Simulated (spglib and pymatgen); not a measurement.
A powder of MnCoGe is hexagonal.

Simulated powder pattern, Cu Kα, λ = 1.54184 Å (kinematic, ideal powder, no thermal factors, no anomalous dispersion; the 18 strongest lines at most, above 1 %, up to 2θ = 90°):

| 2θ (°) | I/Imax (%) |
|---|---|
| 25.13 | 1.8 |
| 30.64 | 1.9 |
| 34.88 | 12 |
| 43.48 | 88 |
| 44.28 | 100 |
| 57.57 | 17 |
| 63.80 | 26 |
| 73.67 | 6.6 |
| 80.94 | 25 |
| 81.50 | 15 |

Q: Index the lines and give the lattice centring and cell parameters.

A: Centring P, a = b = 4.0911 Å, c = 5.1439 Å, α = β = 90.00°, γ = 120.00°. Lines: 25.13° (1 0 -1 0), 30.64° (1 0 -1 1), 34.88° (0002), 43.48° (1 0 -1 2), 44.28° (1 1 -2 0), 57.57° (1 1 -2 2), 63.80° (2 0 -2 2), 73.67° (0004), 80.94° (2 1 -3 2), 81.50° (3 0 -3 0). The structure behind the pattern has space group P6₃/mmc (No. 194); the lines alone need not fix it.

Coordinates from mp-20565 of the Materials Project (computed, not measured). (spglib and pymatgen; tolerance 0.01 Å.)
